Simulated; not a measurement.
System: C6H13S, charge 0, multiplicity 2. It need not be the lowest isomer of its formula. SMILES: CC[CH]CCSC
Coordinates optimised at B3LYP-D3(BJ)/def2-TZVP:
```
C
H 1 1.0916
H 1 1.0950 2 107.07
C 1 1.4871 2 111.19 3 -119.93
H 4 1.0849 1 118.82 2 -28.15
C 4 1.4889 5 117.97 1 171.40
H 6 1.0944 4 109.66 5 -178.80
H 6 1.0988 7 106.00 4 118.58
C 6 1.5378 7 109.46 8 116.16
H 9 1.0914 6 111.02 7 61.61
H 9 1.0918 10 107.68 6 -121.41
H 9 1.0922 10 108.25 11 -116.48
C 1 1.5435 2 108.14 3 116.58
H 13 1.0908 1 109.89 2 61.34
H 13 1.0919 14 107.32 1 -120.35
S 13 1.8196 14 105.09 15 -115.52
C 16 1.8127 13 100.44 14 168.21
H 17 1.0891 16 106.80 13 -175.18
H 17 1.0892 18 108.65 16 120.90
H 17 1.0906 18 108.79 19 119.50
```
Charge 0, spin multiplicity 2.


Wanted: enthalpy of formation at 298 K (from the atomisation energy, B3LYP-D3(BJ)/def2-TZVP harmonic zero-point and thermal terms from the program, and the atoms' enthalpies of formation in the G2/97 table; no spin-orbit terms, and no core term in the frozen-core levels), in kcal/mol. Valence correlation only, unless marked. Open shells are spin-unrestricted. No spin-orbit coupling. No relativistic terms. The coupled-cluster limit lacks core correlation, which all-electron functionals hold. Basis-set limits of correlation are two-point, X^-3; Hartree-Fock from the larger set. The bracket is a focal-point correction in the basis named.

```tsv
level	program	enthalpy of formation at 298 K (kcal/mol)
HF/6-31G*	unnamed code	473.9
revPBE-D3(BJ)/def2-TZVPD	unnamed code + dftd3	23.9
B3LYP/def2-TZVPD	unnamed code	33.3
r2SCANh/def2-TZVPD	unnamed code	19.8
HSE06-D3(BJ)/def2-TZVPD	unnamed code + dftd3	1.3
HSE06/def2-TZVPD	unnamed code	8.6
CAM-B3LYP/def2-TZVPD	unnamed code	20.3
```

Task: What does RI-MP2/CBS(cc-pV(T+d)Z,cc-pV(Q+d)Z)+[CCSD(T)-MP2]/cc-pV(T+d)Z give?

Result: 18.8 kcal/mol, so CAM-B3LYP/def2-TZVPD differs from it by 1.5 kcal/mol.
